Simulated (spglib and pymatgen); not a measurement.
**W2Se3S in P3m1**

Space group P3m1 (No. 156); a = 3.287 Å, b = 3.287 Å, c = 37.444 Å, α = 90.00°, β = 90.00°, γ = 120.00°

```tsv
atom	site	symmetry	x	y	z
W	1a	3m.	0.0000	0.0000	0.0939
W	1a	3m.	0.0000	0.0000	0.4697
W	1b	3m.	0.3333	0.6667	0.2818
W	1b	3m.	0.3333	0.6667	0.6575
Se	1a	3m.	0.0000	0.0000	0.3271
Se	1a	3m.	0.0000	0.0000	0.7028
Se	1b	3m.	0.3333	0.6667	0.4244
Se	1b	3m.	0.3333	0.6667	0.5149
Se	1a	3m.	0.0000	0.0000	0.2365
Se	1a	3m.	0.0000	0.0000	0.6122
S	1b	3m.	0.3333	0.6667	0.0528
S	1b	3m.	0.3333	0.6667	0.1351
```

All W atoms are moved by 0.15 Å along [001], the rest is kept.

Question: Give the symmetry of the changed crystal and its independent sites.

Answer: Trigonal, point group 3m (order 6, from 6), Pearson symbol hP12. Geometry alone; nothing is said of energy. Sites in one of the equivalent settings:

Space group P3m1 (No. 156); a = 3.287 Å, b = 3.287 Å, c = 37.444 Å, α = 90.00°, β = 90.00°, γ = 120.00°

| atom | site | symmetry | x | y | z |
|---|---|---|---|---|---|
| W | 1a | 3m. | 0.0000 | 0.0000 | 0.0979 |
| W | 1a | 3m. | 0.0000 | 0.0000 | 0.4737 |
| W | 1b | 3m. | 0.3333 | 0.6667 | 0.2858 |
| W | 1b | 3m. | 0.3333 | 0.6667 | 0.6615 |
| Se | 1a | 3m. | 0.0000 | 0.0000 | 0.3271 |
| Se | 1a | 3m. | 0.0000 | 0.0000 | 0.7028 |
| Se | 1b | 3m. | 0.3333 | 0.6667 | 0.4244 |
| Se | 1b | 3m. | 0.3333 | 0.6667 | 0.5149 |
| Se | 1a | 3m. | 0.0000 | 0.0000 | 0.2365 |
| Se | 1a | 3m. | 0.0000 | 0.0000 | 0.6122 |
| S | 1b | 3m. | 0.3333 | 0.6667 | 0.0528 |
| S | 1b | 3m. | 0.3333 | 0.6667 | 0.1351 |

The structure is the DFT-relaxed one (GGA, GGA+U or r2SCAN) of Materials Project entry mp-1028769. Worked out with spglib and pymatgen to 0.01 Å.
